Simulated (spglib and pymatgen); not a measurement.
Space group R-3m, hexagonal axes (No. 166); a = 4.277 Å, b = 4.277 Å, c = 31.276 Å, α = 90.00°, β = 90.00°, γ = 120.00°

| atom | site | symmetry | x | y | z |
|---|---|---|---|---|---|
| Bi | 6c | 3m | 0.0000 | 0.0000 | 0.3888 |
| Te | 6c | 3m | 0.0000 | 0.0000 | 0.2211 |
| S | 3a | -3m | 0.0000 | 0.0000 | 0.0000 |

In the conventional cell, repeated periodically, the S atom at (0.0000, 0.0000, 0.0000) of the first cell is replaced by Sc; no atom relaxes.

Q: What space group results, and how do the sites split?

A: Trigonal, point group -3m (order 12, from 12), Pearson symbol hP15. Geometry alone; nothing is said of energy. Sites in one of the equivalent settings:

Space group P-3m1 (No. 164); a = b = 4.2774 Å, c = 31.2757 Å, α = β = 90.00°, γ = 120.00°

```json
[
 {"atom": "Bi", "site": "2d", "symmetry": "3m.", "x": "0.3333", "y": "0.6667", "z": "0.2779"},
 {"atom": "Bi", "site": "2d", "symmetry": "3m.", "x": "0.3333", "y": "0.6667", "z": "0.0555"},
 {"atom": "Te", "site": "2c", "symmetry": "3m.", "x": "0.0000", "y": "0.0000", "z": "0.2211"},
 {"atom": "Te", "site": "2d", "symmetry": "3m.", "x": "0.6667", "y": "0.3333", "z": "0.1123"},
 {"atom": "Sc", "site": "1a", "symmetry": "-3m.", "x": "0.0000", "y": "0.0000", "z": "0.0000"},
 {"atom": "S", "site": "2d", "symmetry": "3m.", "x": "0.6667", "y": "0.3333", "z": "0.3333"},
 {"atom": "Bi", "site": "2c", "symmetry": "3m.", "x": "0.0000", "y": "0.0000", "z": "0.3888"},
 {"atom": "Te", "site": "2d", "symmetry": "3m.", "x": "0.3333", "y": "0.6667", "z": "0.4456"}
]
```

Structure: Materials Project mp-27910, relaxed with DFT. Worked out with spglib and pymatgen to 0.01 Å.
